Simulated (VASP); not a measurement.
# CrInF2: structure and properties in VASP, part 5 of 6

Aim: relax CrInF2, then compute properties on the relaxed cell. The cell is invented: other elements were put on sites of a known structure type. It may not be a known or stable phase.

VASP 6.6.1, plane waves and PAW; the level of theory is named at each step.

Still holding for the runs below: The cell holds one magnetic atom, so no antiferromagnetic order fits into it. The k-mesh is coarse for a metal. Oxides and halides of Cr are often magnetic insulators, and a metal at this level, without U or exact exchange, may be an artefact.

So far, moment of the cell, from the last line of the log (μB): step 2 (rough relaxation of the start cell) 4.62; step 3 (full relaxation (BEEF-vdW)) 4.48; step 4 (second relaxation) 4.55. The relaxed cell has a = 2.974, c = 7.559 Å (conventional setting).

### Step 6. Bands along the symmetry lines (BEEF-vdW)

This step: BEEF-vdW, spin-polarised from a ferromagnetic start; plane waves and PAW (Cr_pv, In_d, F); invented cell (VASP 6.6.1).

The mesh alone shows little of the dispersion and can miss band extrema, so KPOINTS_OPT adds a path through the symmetry points after the self-consistent cycle.

INCAR

```
SYSTEM = CrInF2
PREC = Accurate
ENCUT = 520
EDIFF = 1E-06
NELM = 100
ISMEAR = 0
SIGMA = 0.05
LREAL = .FALSE.
ALGO = Normal
GGA = BF
LUSE_VDW = .TRUE.
ZAB_VDW = -1.8867
LASPH = .TRUE.
NBANDS = 35
ISPIN = 2
MAGMOM = 4.055 0.044 0.026 0.026
LMAXMIX = 4
LORBIT = 11
LWAVE = .FALSE.
LCHARG = .FALSE.
KPAR = 2
```

POSCAR

```
CrInF2
1.0
    2.9735225466      0.0000000000      0.0000000000
    0.0000000000      2.9735225466      0.0000000000
    0.0000000000      0.0000000000      7.5593999056
Cr In F
1 1 2
Direct
    0.0000000000      0.0000000000      0.0000000000
    0.0000000000      0.0000000000      0.5000000000
    0.5000000000      0.5000000000      0.1648336686
    0.5000000000      0.5000000000      0.8351663314
```

KPOINTS

```
Automatic mesh
0
Gamma
8 8 3
0 0 0
```

KPOINTS_OPT

```
Line mode
16
Line-mode
Reciprocal
  0.00000000   0.00000000   0.00000000 GAMMA
  0.00000000   0.50000000   0.00000000 X

  0.00000000   0.50000000   0.00000000 X
  0.50000000   0.50000000   0.00000000 M

  0.50000000   0.50000000   0.00000000 M
  0.00000000   0.00000000   0.00000000 GAMMA

  0.00000000   0.00000000   0.00000000 GAMMA
  0.00000000   0.00000000   0.50000000 Z

  0.00000000   0.00000000   0.50000000 Z
  0.00000000   0.50000000   0.50000000 R

  0.00000000   0.50000000   0.50000000 R
  0.50000000   0.50000000   0.50000000 A

  0.50000000   0.50000000   0.50000000 A
  0.00000000   0.00000000   0.50000000 Z

  0.00000000   0.50000000   0.00000000 X
  0.00000000   0.50000000   0.50000000 R

  0.50000000   0.50000000   0.00000000 M
  0.50000000   0.50000000   0.50000000 A
```

Potentials, in the order of the species: Cr_pv, In_d and F (PBE family, release 64).

The run is started by

```sh
> mpirun -np 2 vasp_std
```

Log:

```text
[... set-up lines as in an earlier step ...]
 entering main loop
       N       E                     dE             d eps       ncg     rms          rms(c)
DAV:   1     0.462821428685E+03    0.46282E+03   -0.19085E+04  4275   0.136E+03
DAV:   2     0.362520360593E+02   -0.42657E+03   -0.39233E+03  4310   0.399E+02
DAV:   3    -0.118503599682E+02   -0.48102E+02   -0.47064E+02  4693   0.137E+02
DAV:   4    -0.131920149174E+02   -0.13417E+01   -0.13379E+01  4929   0.238E+01
DAV:   5    -0.132282224999E+02   -0.36208E-01   -0.36196E-01  5632   0.398E+00    0.115E+01
DAV:   6    -0.123279976563E+02    0.90022E+00   -0.20689E+01  5015   0.201E+01    0.148E+01
DAV:   7    -0.110563952531E+02    0.12716E+01   -0.26646E+00  4820   0.120E+01    0.583E+00
DAV:   8    -0.109971462486E+02    0.59249E-01   -0.10068E+00  5111   0.393E+00    0.381E+00
DAV:   9    -0.110176105646E+02   -0.20464E-01   -0.84075E-01  4828   0.326E+00    0.356E+00
DAV:  10    -0.109282008348E+02    0.89410E-01   -0.20138E-01  5105   0.213E+00    0.709E-01
DAV:  11    -0.109322330000E+02   -0.40322E-02   -0.11365E-02  4664   0.564E-01    0.579E-01
DAV:  12    -0.109319583938E+02    0.27461E-03   -0.74035E-03  4779   0.315E-01    0.238E-01
DAV:  13    -0.109324123429E+02   -0.45395E-03   -0.21405E-03  4584   0.176E-01    0.129E-01
DAV:  14    -0.109326402026E+02   -0.22786E-03   -0.27086E-04  4668   0.950E-02    0.102E-01
DAV:  15    -0.109328443821E+02   -0.20418E-03   -0.21878E-04  4557   0.744E-02    0.821E-02
DAV:  16    -0.109328330615E+02    0.11321E-04   -0.97882E-05  4897   0.359E-02    0.398E-02
DAV:  17    -0.109328288998E+02    0.41616E-05   -0.77871E-06  4637   0.127E-02    0.207E-02
DAV:  18    -0.109328295912E+02   -0.69139E-06   -0.22333E-06  3884   0.724E-03
   1 F= -.10932830E+02 E0= -.10929143E+02  d E =-.737416E-02  mag=     4.5465
 Start KPOINTS_OPT (optional k-point list driver)
k-point batch [1-30\144]
       N       E                     dE             ncg
DAV:   1     0.186142132860E+04   -0.29494E+05     4329
DAV:   2    -0.100951773817E+05   -0.11957E+05     4278
DAV:   3    -0.114575149865E+05   -0.13623E+04     4918
DAV:   4    -0.114979177866E+05   -0.40403E+02     4927
DAV:   5    -0.114989776568E+05   -0.10599E+01     5594
DAV:   6    -0.114990136980E+05   -0.36041E-01     5109
DAV:   7    -0.114990158466E+05   -0.21486E-02     6097
DAV:   8    -0.114990158703E+05   -0.23696E-04     4765
DAV:   9    -0.114990158706E+05   -0.31650E-06     3292
[...]
k-point batch [121-144\144]
       N       E                     dE             ncg
DAV:   1     0.948282118855E+04   -0.37963E+05     3483
DAV:   2     0.109777883167E+03   -0.93730E+04     3445
DAV:   3    -0.968441945215E+03   -0.10782E+04     3718
DAV:   4    -0.100130492542E+04   -0.32863E+02     3896
DAV:   5    -0.100221694414E+04   -0.91202E+00     4424
DAV:   6    -0.100224691388E+04   -0.29970E-01     4095
DAV:   7    -0.100224866383E+04   -0.17499E-02     4722
DAV:   8    -0.100224869060E+04   -0.26774E-04     3753
DAV:   9    -0.100224869107E+04   -0.47014E-06     2654
```

Run time: 6.2 min. Hardware: 2 MPI ranks of AMD EPYC 7R43, shared host; peak memory 0.87 GiB; 12 min of CPU time.

From OUTCAR (step 6):

```text
   k-points           NKPTS =     30   k-points in BZ     NKDIM =     30   number of bands    NBANDS=     35

   NELECT =      39.0000    total number of electrons

 E-fermi :   4.9602

 spin component 1
 k-point     1 :       0.0000    0.0000    0.0000
  band No.  band energies     occupation
    ...
     16       0.2153      1.00000
     17       0.2153      1.00000
     18       2.7785      1.00000
     19       3.9311      1.00000
     20       4.7933      1.00000
     21       5.0181      0.05073
     22       5.0606      0.00225
     23       5.0606      0.00225
     24       5.8569      0.00000
     25      11.3475      0.00000
    ...

 k-point     2 :       0.1250    0.0000    0.0000
  band No.  band energies     occupation
    ...
     17       0.3407      1.00000
     18       2.9871      1.00000
     19       3.9478      1.00000
     20       4.6419      1.00000
     21       4.8052      0.99999
     22       5.0005      0.12692
     23       5.5545      0.00000
     24       6.2686      0.00000
     25      11.3265      0.00000
     26      11.3508      0.00000
    ...

Total vdW correction in eV:      7.5414596

  Total        0.0390029      0.0390029      0.0201550      0.0000000      0.0000000      0.0000000
  in kB        0.9349266      0.9349266      0.4831296      0.0000000      0.0000000      0.0000000
  external PRESSURE =       0.7843276 kB  Pullay stress =       0.0000000 kB

 POSITION                                       TOTAL-FORCE (eV/Angst)
 -----------------------------------------------------------------------------------
      0.00000      0.00000      0.00000        -0.000000      0.000000      0.000000
      0.00000      0.00000      3.77970        -0.000000      0.000000      0.000000
      1.48676      1.48676      1.24604         0.000000     -0.000000     -0.002716
      1.48676      1.48676      6.31336        -0.000000     -0.000000      0.002716
 -----------------------------------------------------------------------------------
    total drift:                                0.000000      0.000000      0.000000

  FREE ENERGIE OF THE ION-ELECTRON SYSTEM (eV)
  ---------------------------------------------------
  free  energy   TOTEN  =       -10.9328295912 eV

  energy  without entropy=      -10.9254554293  energy(sigma->0) =      -10.92914251

Total vdW correction in eV:      7.5412125

 magnetization (x)
# of ion       s       p       d       tot
------------------------------------------
    1        0.038   0.023   3.994   4.056
    2        0.003   0.039   0.002   0.044
    3        0.008   0.018   0.000   0.026
    4        0.008   0.018   0.000   0.026
--------------------------------------------------
tot          0.057   0.098   3.996   4.151

[... 7 parts as in an earlier step ...]

[... 14 further parts left out ...]
```

Spin-orbit coupling is off here; with elements this heavy it splits and shifts levels by tenths of an eV or more.

Numbers from this step:

| Property | Result |
| --- | --- |
| SCF cycles | 18 |
| bands | 35 |
| Fermi energy | 4.960 eV |
| pressure | 0.07843 GPa |

Spin up. Electronic bands along the path, in eV, zero at the Fermi level; # counts the bands kept:

| point | #8 | #9 | #10 | #11 | #12 | #13 | #14 | #15 |
| --- | --- | --- | --- | --- | --- | --- | --- | --- |
| Γ | -2.18 | -1.03 | -0.17 | 0.06 | 0.10 | 0.10 | 0.90 | 6.39 |
| 0.47 of the way | -1.67 | -0.89 | -0.57 | -0.13 | -0.09 | 1.18 | 2.16 | 3.36 |
| X | -2.12 | -1.51 | -0.79 | -0.35 | -0.18 | -0.07 | 2.56 | 5.47 |
| 0.47 of the way | -1.34 | -1.01 | -0.30 | -0.21 | -0.11 | -0.07 | 3.27 | 5.28 |
| M | -0.25 | 0.05 | 0.05 | 0.38 | 0.49 | 0.51 | 0.51 | 4.30 |
| 0.47 of the way | -0.98 | -0.77 | -0.48 | -0.16 | 0.05 | 2.23 | 3.02 | 3.63 |
| Γ | -2.18 | -1.03 | -0.17 | 0.06 | 0.10 | 0.10 | 0.90 | 6.39 |
| 0.47 of the way | -2.18 | -1.05 | -0.60 | -0.17 | 0.10 | 0.10 | 1.79 | 5.81 |
| Z | -2.18 | -1.25 | -0.93 | -0.17 | 0.10 | 0.10 | 2.84 | 4.61 |
| 0.53 of the way | -1.65 | -0.80 | -0.45 | -0.13 | -0.12 | 0.70 | 2.46 | 3.62 |
| R | -2.01 | -1.68 | -0.66 | -0.35 | -0.19 | -0.07 | 2.79 | 5.17 |
| 0.47 of the way | -1.17 | -1.08 | -0.27 | -0.22 | -0.16 | -0.11 | 3.48 | 5.80 |
| A | -0.25 | -0.01 | -0.01 | 0.19 | 0.38 | 0.59 | 0.59 | 4.39 |
| 0.47 of the way | -1.08 | -0.77 | -0.48 | -0.24 | 0.05 | 2.15 | 3.03 | 4.33 |
| Z | -2.18 | -1.25 | -0.93 | -0.17 | 0.10 | 0.10 | 2.84 | 4.61 |
| jump to X | -2.12 | -1.51 | -0.79 | -0.35 | -0.18 | -0.07 | 2.56 | 5.47 |
| 0.53 of the way | -2.06 | -1.60 | -0.72 | -0.35 | -0.18 | -0.07 | 2.69 | 5.41 |
| R | -2.01 | -1.68 | -0.66 | -0.35 | -0.19 | -0.07 | 2.79 | 5.17 |
| jump to M | -0.25 | 0.05 | 0.05 | 0.38 | 0.49 | 0.51 | 0.51 | 4.30 |
| 0.47 of the way | -0.25 | 0.02 | 0.02 | 0.36 | 0.38 | 0.54 | 0.54 | 4.34 |
| A | -0.25 | -0.01 | -0.01 | 0.19 | 0.38 | 0.59 | 0.59 | 4.39 |

Of the projections kept (Cr, In, F), the largest for each band there; the rest of the weight can lie on other orbitals:

| point | #8 | #9 | #10 | #11 | #12 | #13 | #14 | #15 |
| --- | --- | --- | --- | --- | --- | --- | --- | --- |
| Γ | Cr 1.00 | Cr 0.92 | Cr 1.00 | In 0.60 | Cr 0.92 | Cr 0.92 | Cr 0.65 | Cr 1.00 |
| X | In 0.87 | Cr 0.93 | Cr 0.94 | Cr 1.00 | Cr 0.94 | Cr 0.88 | In 0.80 | Cr 0.86 |
| M | Cr 0.85 | Cr 0.85 | Cr 0.85 | Cr 1.00 | In 0.77 | In 0.97 | In 0.97 | In 0.84 |
| Γ | Cr 1.00 | Cr 0.92 | Cr 1.00 | In 0.60 | Cr 0.92 | Cr 0.92 | Cr 0.65 | Cr 1.00 |
| Z | Cr 1.00 | Cr 0.61 | Cr 0.84 | Cr 1.00 | Cr 0.92 | Cr 0.92 | Cr 0.47 | Cr 0.62 |
| R | In 0.63 | Cr 0.97 | Cr 0.86 | Cr 1.00 | Cr 0.93 | Cr 0.88 | In 0.75 | Cr 0.67 |

Spin down. The electronic bands at the labelled points (eV, zero at the Fermi level; # counts the bands kept):

| point | #4 | #5 | #6 | #7 | #8 | #9 | #10 | #11 |
| --- | --- | --- | --- | --- | --- | --- | --- | --- |
| Γ | -4.69 | -4.69 | -4.57 | -4.57 | 0.36 | 1.42 | 2.47 | 2.65 |
| 0.47 of the way | -5.09 | -4.72 | -4.46 | -4.44 | 1.10 | 1.89 | 2.74 | 3.33 |
| X | -4.75 | -4.32 | -4.29 | -3.71 | -2.02 | 2.08 | 2.59 | 2.82 |
| 0.47 of the way | -5.30 | -5.01 | -4.20 | -2.91 | -1.13 | 2.76 | 3.06 | 3.24 |
| M | -5.73 | -5.73 | -4.08 | 0.24 | 0.60 | 0.60 | 3.26 | 3.29 |
| 0.47 of the way | -5.23 | -5.22 | -4.57 | -4.29 | 2.44 | 2.79 | 2.88 | 3.12 |
| Γ | -4.69 | -4.69 | -4.57 | -4.57 | 0.36 | 1.42 | 2.47 | 2.65 |
| 0.47 of the way | -4.69 | -4.57 | -4.57 | -4.31 | -0.05 | 1.42 | 2.65 | 3.11 |
| Z | -4.69 | -4.57 | -4.57 | -3.94 | -0.46 | 1.42 | 2.65 | 3.76 |
| 0.53 of the way | -5.13 | -4.72 | -4.44 | -3.91 | 1.01 | 2.02 | 2.55 | 3.02 |
| R | -4.75 | -4.60 | -4.32 | -3.58 | -1.81 | 1.68 | 2.67 | 2.93 |
| 0.47 of the way | -5.29 | -5.03 | -4.35 | -2.86 | -0.98 | 2.31 | 3.08 | 3.42 |
| A | -5.77 | -5.73 | -4.09 | 0.33 | 0.60 | 0.60 | 2.69 | 3.29 |
| 0.47 of the way | -5.42 | -5.25 | -4.89 | -3.72 | 1.84 | 2.89 | 3.07 | 3.11 |
| Z | -4.69 | -4.57 | -4.57 | -3.94 | -0.46 | 1.42 | 2.65 | 3.76 |
| jump to X | -4.75 | -4.32 | -4.29 | -3.71 | -2.02 | 2.08 | 2.59 | 2.82 |
| 0.53 of the way | -4.75 | -4.46 | -4.32 | -3.64 | -1.90 | 1.83 | 2.63 | 2.90 |
| R | -4.75 | -4.60 | -4.32 | -3.58 | -1.81 | 1.68 | 2.67 | 2.93 |
| jump to M | -5.73 | -5.73 | -4.08 | 0.24 | 0.60 | 0.60 | 3.26 | 3.29 |
| 0.47 of the way | -5.75 | -5.73 | -4.08 | 0.28 | 0.60 | 0.60 | 2.98 | 3.27 |
| A | -5.77 | -5.73 | -4.09 | 0.33 | 0.60 | 0.60 | 2.69 | 3.29 |

Of the projections kept (Cr, In, F), the largest for each band there; the rest of the weight can lie on other orbitals:

| point | #4 | #5 | #6 | #7 | #8 | #9 | #10 | #11 |
| --- | --- | --- | --- | --- | --- | --- | --- | --- |
| Γ | F 0.99 | F 0.96 | F 0.97 | F 0.97 | In 0.64 | Cr 1.00 | Cr 0.68 | Cr 0.91 |
| X | F 0.95 | F 1.00 | F 0.98 | In 0.90 | In 0.87 | Cr 0.95 | Cr 0.96 | In 0.84 |
| M | F 0.92 | F 0.92 | F 1.00 | In 0.96 | In 0.97 | In 0.97 | Cr 0.90 | Cr 0.93 |
| Γ | F 0.99 | F 0.96 | F 0.97 | F 0.97 | In 0.64 | Cr 1.00 | Cr 0.68 | Cr 0.91 |
| Z | F 0.99 | F 0.97 | F 0.97 | F 0.92 | In 0.63 | Cr 1.00 | Cr 0.91 | Cr 0.96 |
| R | F 0.95 | F 0.91 | F 1.00 | In 0.83 | In 0.71 | Cr 0.85 | Cr 0.96 | Cr 0.57 |

There is no gap at this level.

(Continued in part 6 of 6.)

[Lines on the potential files, build, host, timing and source positions are cut from VASP's logs without a mark.]

[Logs are printed without paths, hosts, clocks, repeated set-up lines and the standing remarks that a program may print on its own settings, such as how far it seeks lower states.]

[Hosts, paths, dates, database ids (printed as entryN), source tags and the programs' standing remarks are cut or masked in the printed files.]

[A measured line is paired with the nearest computed mode of its activity, which favours agreement.]

[In band tables of VASP the shares of atoms and orbitals are scaled to a sum of 1 inside the atoms' spheres.]
